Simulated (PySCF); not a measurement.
Gas-phase reaction: GeI4 + 3 GeH4 ⇌ 4 GeH2 + 4 HI

Energies from PySCF (xtb for GFN2), thermal terms from the rigid-rotor harmonic-oscillator model, ideal gas at 1 bar. † marks an energy on the PBE0/def2-TZVP geometry and frequencies; other levels use their own. MP2 and CCSD(T) freeze the core. All species are closed-shell singlets. I: scalar-relativistic def2 core potential, no spin-orbit coupling. Ge: all electrons, no relativistic terms. GeH2: computed as isolated molecules; such fragments, hydroxides, amides, oligomers or adducts are transient or little studied in the gas. MP2 isn't extrapolated to the basis-set limit; its ΔH°(298 K) is 1007.9 kJ in def2-SVP and 1057.4 kJ in def2-TZVPP. CCSD(T) isn't extrapolated to the basis-set limit. The harmonic model lacks anharmonicity and excited electronic states, which grow with temperature; levels with a mode under 35 cm⁻¹ are left out. Soft modes under 120 cm⁻¹ make the harmonic entropy rough for GeI4.

ΔH° and ΔS° at 298 K: CCSD(T)/def2-SVP† 904 kJ, 624 J/K; GFN2-xTB 583 kJ, 620 J/K; MP2/def2-TZVPP† 1057 kJ, 624 J/K; PBE/def2-SVP 931 kJ, 621 J/K; PBE0/def2-QZVP† 958 kJ, 624 J/K.

### Question
With the heat capacities included, give log10 K (1 bar) at 500, 1000, 1600, 1800, 2000 K from CCSD(T)/def2-SVP†, GFN2-xTB, MP2/def2-TZVPP†, PBE/def2-SVP, PBE0/def2-QZVP†.

### Answer
| T (K) | CCSD(T)/def2-SVP† | GFN2-xTB | MP2/def2-TZVPP† | PBE/def2-SVP | PBE0/def2-QZVP† |
|---|---|---|---|---|---|
| 500 | -61.8 | -28.6 | -77.8 | -64.8 | -67.5 |
| 1000 | -14.8 | 1.8 | -22.8 | -16.4 | -17.6 |
| 1600 | 2.5 | 12.8 | -2.5 | 1.3 | 0.7 |
| 1800 | 5.6 | 14.8 | 1.1 | 4.6 | 4.0 |
| 2000 | 8.1 | 16.4 | 4.1 | 7.1 | 6.7 |
